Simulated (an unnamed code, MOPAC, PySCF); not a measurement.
Isomers of C6H4F2: 1 is c1cc(cc(c1)F)F, 2 is Fc1ccc(F)cc1; one conformer of each (the lowest of an xTB search), B3LYP-D3(BJ)/def2-TZVP minima.
Isomer 1 (charge 0, multiplicity 1):
```xyz
12

F     -0.6172     2.6270    -0.0478
C     -0.2967     1.3184    -0.0238
C      1.0384     0.9549    -0.0015
C      1.3510    -0.3993     0.0230
C      0.3520    -1.3659     0.0252
C     -0.9662    -0.9452     0.0023
F     -1.9470    -1.8691     0.0041
C     -1.3244     0.3914    -0.0226
H      1.8032     1.7180    -0.0036
H      2.3881    -0.7058     0.0407
H      0.5788    -2.4221     0.0442
H     -2.3599     0.6975    -0.0402
```
Isomer 2 (charge 0, multiplicity 1):
```xyz
12

F      2.5248    -0.9952     0.0160
C      1.2684    -0.4999     0.0081
C      0.2023    -1.3818     0.0150
C     -1.0908    -0.8721     0.0068
C     -1.2684     0.4999    -0.0081
F     -2.5248     0.9952    -0.0160
C     -0.2023     1.3818    -0.0150
C      1.0908     0.8721    -0.0068
H      0.3861    -2.4469     0.0266
H     -1.9521    -1.5253     0.0117
H     -0.3861     2.4469    -0.0266
H      1.9521     1.5253    -0.0117
```

No zero-point or thermal terms.

The state that PM6 reach isn't checked.

Run with the unnamed code (Gaussian orbitals); MOPAC for PM6 (differences of heats of formation); PySCF for the dispersion terms. Values without a source in brackets are computed.

Q: Estimate the electronic energy of isomer 2 less that of isomer 1 that PM6 returns for this input.

A: 0.06 eV

The unnamed code is an electronic-structure program.
